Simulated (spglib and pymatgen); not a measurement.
TaCl₄F: one structure

```cif
data_Cl32F8Ta8
_chemical_formula_sum 'Ta8 Cl32 F8'
_space_group_name_H-M_alt 'I-4'
_space_group_IT_number 82
_space_group_name_Hall 'I -4'
_cell_length_a 12.80372
_cell_length_b 12.80372
_cell_length_c 8.20858
_cell_angle_alpha 90.000
_cell_angle_beta 90.000
_cell_angle_gamma 90.000
loop_
_atom_site_label
_atom_site_type_symbol
_atom_site_symmetry_multiplicity
_atom_site_Wyckoff_symbol
_atom_site_fract_x
_atom_site_fract_y
_atom_site_fract_z
_atom_site_occupancy
Ta1 Ta 8 g 0.22373 0.45472 0.22269 1
Cl1 Cl 8 g 0.27437 0.03837 0.00373 1
Cl2 Cl 8 g 0.30623 0.29934 0.20536 1
Cl3 Cl 8 g 0.06168 0.13718 0.31003 1
Cl4 Cl 8 g 0.53911 0.17246 0.04676 1
F1 F 8 g 0.08205 0.37675 0.25515 1
```

List the strongest reflections for Cu Kα radiation (λ = 1.54184 Å).

Simulated powder pattern, Cu Kα, λ = 1.54184 Å (kinematic, ideal powder, no thermal factors, no anomalous dispersion; the 30 strongest lines at most, above 1 %, up to 2θ = 90°):

```tsv
2θ (°)	d (Å)	I/Imax (%)	hkl
9.77	9.054	9.7	(110)
12.81	6.910	100	(101)
18.90	4.696	48	(211)+(121)
19.61	4.527	46	(220)
21.65	4.104	19	(002)
21.95	4.049	27	(310)+(130)
27.36	3.259	40	(321)+(231)
27.87	3.201	8.5	(400)
29.37	3.041	6.1	(222)
29.60	3.018	6.6	(330)
30.78	2.904	8.0	(141)+(411)
31.24	2.863	9.8	(420)+(240)
33.49	2.676	18	(103)
35.76	2.511	8.6	(150)
36.39	2.469	13	(213)+(123)
41.11	2.196	17	(530)+(350)
41.67	2.167	15	(323)+(233)
44.11	2.053	6.7	(143)+(413)
44.43	2.039	6.9	(611)+(161)
46.47	1.954	6.1	(204)
46.76	1.943	14	(541)+(451)
46.93	1.936	13	(532)+(352)
48.70	1.870	6.2	(343)+(503)
48.72	1.869	5.9	(224)
49.00	1.859	14	(361)+(631)
51.47	1.776	6.0	(460)+(640)
57.05	1.614	6.0	(543)+(453)
59.01	1.565	7.1	(363)+(633)
61.89	1.499	6.0	(534)+(354)
68.53	1.369	6.6	(291)+(921)
```

Structure: Materials Project mp-27854, relaxed with DFT. Analysis: spglib and pymatgen, 0.01 Å.
